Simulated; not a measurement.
# Dielectric function and optical constants of ZnHg2S3 (model structure), part 3 of 3

Aim: the dielectric function of ZnHg2S3 (model structure), and the optical constants that follow from it. The structure is a model built here, which may or may not match a known phase. It was built so: 1 of the 3 Hg atoms of the cell replaced by Zn in the P3_221 structure of HgS.

DFT, PBE, plane-wave PAW, default files, scalar-relativistic, independent-particle optical response without local fields.

So far, electronic dielectric constant ε∞, mean over x, y and z (by symmetry where fewer were run): step 4 (spectrum) 7.25.

### 5. Static response with local fields

A static field by perturbation theory: the induced potential is included, and the Born charges come with it.

This step: DFT, PBE, plane-wave PAW, default files, scalar-relativistic, static field response by perturbation theory with local fields.

File input.yaml:

```yaml
crystal:
  lattice:
    - [3.9763182839, 0.5924610444, 0.1879199997]
    - [-1.4750728215, 3.7398231717, -0.1879199997]
    - [0.4305158785, -0.2485584587, 9.5765323078]
  atoms:
    - { symbol: Hg, position: [-0.0196648993, 0.759860384, 0.3174549726] }
    - { symbol: Hg, position: [0.759860384, -0.0196648993, 0.6825450274] }
    - { symbol: Zn, position: [0.3715718293, 0.3715718293, 0.0] }
    - { symbol: S, position: [0.5633244334, 0.5633244334, 0.5] }
    - { symbol: S, position: [-0.0876117826, 0.4125200352, 0.8655279319] }
    - { symbol: S, position: [0.4125200352, -0.0876117826, 0.1344720681] }
kpoints:
  mp_grid: { grid: [6, 6, 3] }
scf:
  occupations: { method: fixed }
hamiltonian:
  xc: pbe
  pseudopotentials: { kind: paw }
dielectric: {}
```

Command:

```sh
$ dft run input.yaml --threads 2 --pin off --max-ram 5120MiB --backend cpu --events-out ev --progress --plain --runs-dir out
```

Numbers of over 12 decimals in the logs are rounded to 6 here.

Output:

```text
[...]
Crystal: 6 atoms, lattice volume = 150.312 Å³
Basis set: ecut = 420 eV, 2937 PW (Γ), exchange–correlation on 54×54×144 points (8 copies of the dense FFT grid, shifted against one another)
Bands: 42, of which v1, the nominal top of the filled ones, is band 35 counted from 1 (34 counted from 0)
Symmetry: 2 space group operations
k-points: 56 of 108 (irreducible under 1 space group operation, time reversal used)
[...]
SCF iter   1: F=—  HF=-33654.007878 eV  |F-HF|=—  |Δ(HF+E_count)|=         —  Δρ=1.69e-3  dr2=1.34e-2  ethr=1.77e-3  ⟨swp⟩=5.0  Hψ=8152  notcnv=0  defer=266
[...]
SCF iter  10: F=-33654.007300 eV  HF=-33654.007300 eV  |F-HF|=1.46e-11  |Δ(HF+E_count)|=  6.11e-10  Δρ=1.54e-7  dr2=5.13e-11  ethr=1.00e-12  ⟨swp⟩=10.1  Hψ=9225  notcnv=0
SCF 1 converged in 10 iterations: F = -33654.007300 eV  dr2 = 5.13e-11
[...]
DFPT response loops at Γ: preconditioner auto → Resta (q_TF=auto, 2.402 Å⁻¹)  ε∞=6.2 (no band partly filled); β = 1.00, the filter's whole step (`scf.mixing.beta` (0.50) is not read by the response loops at its default; to damp them type it under 1.00, their step now; it binds the ground state too); Broyden in place of MSR1
── the response to a field inside a basis, on 8×8×4 k-points: an SCF that follows is theirs, and a resumed run solves both again ──
Bands: 36, of which v1, the nominal top of the filled ones, is band 35 counted from 1 (34 counted from 0)
k-points: 72 of 256 (time reversal used)
[...]
Eigensolver: Dense (72 Hₖ)
SCF iter   1: F=—  HF=-33653.935779 eV  |F-HF|=—  |Δ(HF+E_count)|=         —  Δρ=2.84e-4  dr2=3.23e-5  ethr=1.00e-1
[...]
SCF iter   5: F=-33653.935819 eV  HF=-33653.935819 eV  |F-HF|=8.00e-9  |Δ(HF+E_count)|=   5.31e-8  Δρ=4.04e-6  dr2=2.99e-8  ethr=2.12e-10
SCF 1 converged in 5 iterations: F = -33653.935819 eV  dr2 = 2.99e-8
[...]
SCF converged after 10 iterations
Free energy (F): -33654.007300 eV
[...]
Internal energy: -33654.007300 eV  (E = F + TS)
E sigma→0 (E₀):  -33654.007300 eV
Fermi energy:    6.521665 eV
[...]
--- Band table (eV; the first three rows and the last of 56) ---
  k-point 0: bands = [... 31 lower, 5.3496, 5.7079, 6.0903, 6.5217, 8.1051, 9.7244, 10.1574, 10.4887, ... 3 higher]
  k-point 1: bands = [... 31 lower, 5.4163, 5.8529, 6.2114, 6.4673, 8.5652, 9.3170, 9.7498, 10.5980, ... 3 higher]
  k-point 2: bands = [... 31 lower, 5.2152, 5.6169, 6.1183, 6.3154, 8.5758, 9.9786, 10.1663, 10.7516, ... 3 higher]
  k-point 55: bands = [... 31 lower, 4.3119, 4.3953, 4.9344, 5.6487, 8.8907, 9.1312, 9.6304, 10.1629, ... 3 higher]
--- Dielectric response (ions clamped): 3 representative field directions + reference, inside a basis on a mesh of 256 k-points (Σ response iterations 21) ---
  ε∞ (high-frequency dielectric tensor):
        5.831894    -0.043794    -0.177684
       -0.043794     5.781325     0.102586
       -0.177684     0.102586     7.707428
  Born effective charges Z* (e; rows j = field, columns β = displacement):
    site 0:
         1.98825    0.33684    0.06236
         0.38378    0.60347   -0.07132
        -0.46241   -0.67554    2.22342
    site 1:
         0.63763   -0.39600    0.09295
        -0.44294    1.95409   -0.01835
         0.35383    0.73823    2.22342
    site 2:
         2.33990   -0.24246   -0.04361
        -0.24246    2.05992    0.02518
         0.13598   -0.07851    2.12026
    site 3:
        -1.26426   -0.02506   -0.02438
        -0.02506   -1.29319    0.01407
         0.06875   -0.03969   -2.31412
    site 4:
        -2.06394    0.03412    0.03069
         0.04640   -1.44896    0.15398
        -0.07219   -0.01401   -2.12649
    site 5:
        -1.63757    0.29256   -0.11801
         0.28028   -1.87533   -0.10357
        -0.02396    0.06952   -2.12649
  Z* charge neutrality: 1.161e-2 e pre-enforcement
  solved inside a basis spanned on kpoints, on 8×8×4 k-points, its susceptibility summed on 10×10×4: ε∞ is read to err by 2.8e-2, Z* by 2.5e-2 e (field_mesh: kpoints solves on kpoints); Z* is corrected for what the basis lacks
```

The job ended after 3.4 min (2 threads of Arm Neoverse V2, shared host; peak memory 1.7 GiB; 6.7 min of CPU time).

Read-outs, printed or worked out from the files:

```
electronic dielectric constant ε∞, mean over x, y and z (by symmetry where fewer were run) : 6.440
```

ε∞ with local fields:

```
 5.83 -0.04 -0.18
-0.04  5.78  0.10
-0.18  0.10  7.71
```

Diagonal elements. Born, by row:

| atom | Z*xx (e) | Z*yy (e) | Z*zz (e) |
| --- | --- | --- | --- |
| Hg1 | 1.988 | 0.603 | 2.223 |
| Hg2 | 0.638 | 1.954 | 2.223 |
| Zn3 | 2.34 | 2.06 | 2.12 |
| S4 | -1.264 | -1.293 | -2.314 |
| S5 | -2.064 | -1.449 | -2.126 |
| S6 | -1.638 | -1.875 | -2.126 |

Mean Born charges are Hg +1.61, Zn +2.17 and S -1.79, against formal valences of +2, +2 and -2. The largest lies a little above its ionic value.

### 6. Outcome

| Item | Value |
| --- | --- |
| gap on the path | 1.58 eV |
| least direct gap on the path | 1.58 eV |
| electronic dielectric constant ε∞, mean over x, y and z (by symmetry where fewer were run) (independent particles) | 7.25 |
| absorption onset, first axis (α over 10⁴ cm⁻¹, or the direct gap if that lies higher) | 2.00 eV |
| main peak of Im epsilon, first axis | 5.70 eV |
| centre of weight of the strongest loss peak in the window, first axis | 17.3 eV |
| photocurrent from vertical transitions in a film 500 nm thick on a perfect mirror (two passes), AM1.5G, no front reflection, all carriers collected | 14.7 mA/cm² |
| electronic dielectric constant ε∞, mean over x, y and z (by symmetry where fewer were run) (static response with local fields) | 6.44 |

In words: At this level (PBE, independent particles) ZnHg2S3 has a mean ε∞ = 7.25 (6.44 with local fields) and n = 2.60 at 1550 nm (E ∥ x); absorption sets in near 2.0 eV, and Im ε peaks at 5.7 eV (E ∥ x). The cell grew by 10.5 % in volume. The gap on the path is direct, 1.58 eV. The absorption coefficient passes 10⁴ cm⁻¹ only at 2.00 eV, 0.41 eV above the least direct gap: the lowest transitions are weak or forbidden for this polarisation, or few states take part. The strongest loss structure up to 37 eV has its centre of weight at 17.3 eV; a free-electron gas of the 50.6 electrons in the f-sum would put its plasmon at 21.5 eV. Distinct maxima of Im ε, read by a parabola through the highest points, lie at 4.64 eV (8.9), 5.16 eV (8.9) and 5.70 eV (8.9) for E ∥ x. The f-sum over the summed bands holds 50.6 of the cell's 70 electrons outside the frozen cores, 22 of which lie in bands more than 12 eV below the Fermi level, whose transitions come at higher energies. Up to 37 eV the strength has a mean oscillator energy of 8.1 eV, well above the main peak, so higher transitions carry much of it. Through 1 µm of it, D65 light comes out orange (x = 0.589, y = 0.407; 10 % transmitted). A larger true gap would move the edge to shorter wavelengths and change the colour. In the base spectrum excitons and phonon-assisted transitions are missing, and so are local fields; PBE gaps are as a rule too small, which pulls the onset down and ε∞ up, while the missing spin-orbit coupling works the other way with such heavy atoms. In the base run ε includes the program's bounded estimate of what the bands above those summed add. Spin-orbit coupling is left out although heavy atoms are present. The cell grew by 11 % in the relaxation, which can come from the guessed start or, where layers or molecules are weakly bound, from the missing dispersion term; a larger cell lowers ε.

[Logs are printed without paths, hosts, clocks, repeated set-up lines and the standing remarks that a program may print on its own settings, such as how far it seeks lower states.]

[Hosts, paths, dates, database ids (printed as entryN), source tags and the programs' standing remarks are cut or masked in the printed files.]
